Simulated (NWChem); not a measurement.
System: C3H3NOSi; SMILES O1C=C([SiH2]1)C#N

Input file for NWChem:

```
start job
memory heap 200 mb stack 900 mb global 1100 mb
geometry units angstroms noautosym nocenter noautoz
  N      0.140759    -3.010432     0.000000
  C      0.011298    -1.855303     0.000000
  C     -0.104677    -0.455262     0.000000
  C     -1.202800     0.353361     0.000000
  O     -0.844373     1.655202     0.000000
  Si     0.834038     1.144996     0.000000
  H     -2.273744     0.115383     0.000000
  H      1.538898     1.583079    -1.230312
  H      1.538898     1.583079     1.230312
end
basis spherical
  N library def2-svp
  C library def2-svp
  O library def2-svp
  Si library def2-svp
  H library def2-svp
end
dft
  xc pbe0
  iterations 150
end
cosmo
  do_cosmo_smd true
  solvent cychexan
end
task dft energy
```

Geometry: optimised at PBE0/def2-SVP. Solvent: cyclohexane.

Level: PBE0/def2-SVP with SMD (1 M gas to 1 M solution), gas-phase geometry. Reactions with the solvent are ignored.

Q: What results follow from this input? (PBE0/def2-SVP, SMD on the gas-phase geometry.) Quantities: solvation free energy (kcal/mol); cavity-dispersion-structure term (kcal/mol); dipole in solution (D).

A: 
| Property | Result |
|---|---|
| solvation free energy (kcal/mol) | -3.2 |
| cavity-dispersion-structure term (kcal/mol) | 0.4 |
| dipole in solution (D) | 4.45 |
